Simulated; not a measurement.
Reaction: C3H8S (SMILES CCCS) → CH3 (SMILES [CH3], doublet) + C2H5S (SMILES C(S)[CH2], doublet) (the C-C bond breaks)
Each species at its own B3LYP-D3(BJ)/def2-TZVP minimum, one conformer.

Total energies in hartree. UHF or UKS for unpaired electrons; spin-orbit terms are left out. Correlated methods leave the cores frozen. No relativity.

```tsv
species	HF/cc-pV(T+d)Z	CCSD(T)/cc-pV(T+d)Z	HF/cc-pV(Q+d)Z	CCSD(T)/cc-pV(Q+d)Z	CCSD(T)/cc-pV(D+d)Z	CCSDT(Q)/cc-pV(D+d)Z
1: C3H8S (SMILES SCCC)	-515.85530	-516.65291	-515.86659	-516.70712	-516.46015	-516.46235
2: CH3 (SMILES [CH3], doublet)	-39.57748	-39.76098	-39.58026	-39.77245	-39.71583	-39.71634
3: C2H5S (SMILES C(S)[CH2], doublet)	-476.17427	-476.73996	-476.18310	-476.78142	-476.59347	-476.59531
```

Q: Work out the bond dissociation energy (electronic) in kcal/mol: take Hartree-Fock from cc-pV(Q+d)Z, extrapolate the CCSD(T) correlation energy as X^-3 (X = 3, 4), and add CCSDT(Q) - CCSD(T) in cc-pV(D+d)Z. 1 hartree = 627.51 kcal/mol.

A: 
Species 1: correlation (64·(-0.84053) - 27·(-0.79761))/37 = -0.87185; step -0.00220; E1 = -515.86659 + (-0.87185) + (-0.00220) = -516.74064
Species 2: correlation (64·(-0.19219) - 27·(-0.18350))/37 = -0.19853; step -0.00051; E2 = -39.58026 + (-0.19853) + (-0.00051) = -39.77930
Species 3: correlation (64·(-0.59832) - 27·(-0.56569))/37 = -0.62213; step -0.00184; E3 = -476.18310 + (-0.62213) + (-0.00184) = -476.80707
-1·E1 +1·E2 +1·E3 = 0.15427 hartree = 96.8 kcal/mol.
